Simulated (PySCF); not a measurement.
Gas-phase reaction: 2 C₃H₄ (allene) ⇌ C₄H₆ (butadiene) + 2 CH

Energies from PySCF (xtb for GFN2), thermal terms from the rigid-rotor harmonic-oscillator model, ideal gas at 1 bar. 'Table' is the NASA 1993 thermochemical table (part measured, part estimated). 6-31G* has spherical d functions here. Open shells (unrestricted): CH (multiplicity 2); the rest are closed-shell singlets. GFN2 has no spin-polarisation term. Spin-orbit splitting is ignored; it lowers the true energy and changes the entropy of CH. B3LYP is the form with VWN-RPA correlation. The table's entry may be an old estimate for CH (not checked at source).

GFN2-xTB gives ΔH°(298 K) = 1119.5 kJ.

**Question.** What does B3LYP/6-31G* give, and where does the table lie?

**Answer.** B3LYP/6-31G*: 934.5 kJ. Table: 922.8 kJ.
